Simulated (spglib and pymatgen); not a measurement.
A powder of In₄GeSb₂Te is tetragonal.

Simulated powder pattern, Cu Kα, λ = 1.54184 Å (kinematic, ideal powder, no thermal factors, no anomalous dispersion; the 18 strongest lines at most, above 1 %, up to 2θ = 90°):

| 2θ (°) | I/Imax (%) |
|---|---|
| 23.48 | 100 |
| 31.23 | 3.7 |
| 38.81 | 25 |
| 38.83 | 52 |
| 45.86 | 31 |
| 45.89 | 16 |
| 56.05 | 7.9 |
| 56.10 | 4.5 |
| 61.60 | 5.8 |
| 61.62 | 12 |
| 70.27 | 15 |
| 70.31 | 8.4 |
| 75.23 | 6.0 |
| 75.30 | 3.6 |
| 83.33 | 4.9 |
| 88.04 | 3.8 |
| 88.06 | 4.0 |
| 88.11 | 4.6 |

### Question
Index the lines and give the lattice centring and cell parameters.

### Answer
Centring I, a = 6.5634 Å, b = 6.5634 Å, c = 13.1145 Å, α = 90.00°, β = 90.00°, γ = 90.00°. Lines: 23.48° (112), 31.23° (211), 38.81° (220), 38.83° (204), 45.86° (312), 45.89° (116), 56.05° (400), 56.10° (008), 61.60° (332), 61.62° (316), 70.27° (424), 70.31° (228), 75.23° (512), 75.30° (1 1 10), 83.33° (408), 88.04° (532), 88.06° (516), 88.11° (3 1 10). The structure behind the pattern has space group I-42m (No. 121); the lines alone need not fix it.

Structure: Materials Project mp-1223874, relaxed with DFT. (spglib and pymatgen; tolerance 0.01 Å.)
